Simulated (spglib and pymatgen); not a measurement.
```yaml
crystal:
  lattice:
    - [-5.30881, 5.30881, 1.90888]
    - [5.30881, -5.30881, 1.90888]
    - [5.30881, 5.30881, -1.90888]
  atoms:
    - { symbol: Nb, position: [0.68795, 0.61828, 0.30623] }
    - { symbol: Nb, position: [0.31205, 0.38172, 0.69377] }
    - { symbol: Nb, position: [0.38172, 0.68795, 0.06967] }
    - { symbol: Nb, position: [0.61828, 0.31205, 0.93033] }
    - { symbol: Nb, position: [0.00000, 0.00000, 0.00000] }
    - { symbol: As, position: [0.75607, 0.06594, 0.82201] }
    - { symbol: As, position: [0.24393, 0.93406, 0.17799] }
    - { symbol: As, position: [0.93406, 0.75607, 0.69013] }
    - { symbol: As, position: [0.06594, 0.24393, 0.30987] }
    - { symbol: Pd, position: [0.88858, 0.40381, 0.29239] }
    - { symbol: Pd, position: [0.11142, 0.59619, 0.70761] }
    - { symbol: Pd, position: [0.59619, 0.88858, 0.48477] }
    - { symbol: Pd, position: [0.40381, 0.11142, 0.51523] }
```

### Question
Compute the reciprocal basis b1, b2, b3 (a_i·b_j = 2π δ_ij).

### Answer
rows in 1/Å:
```
0.0000  0.5918  1.6458
0.5918  0.0000  1.6458
0.5918  0.5918  0.0000
```

Zone volume 1.153 Å⁻³.

### Question
How many irreducible k-points remain of a Γ-centred 10×10×10 mesh, with time reversal?

### Answer
144 of 1000.

Coordinates from mp-7221 of the Materials Project (computed, not measured). By spglib and pymatgen, symprec 0.01 Å.
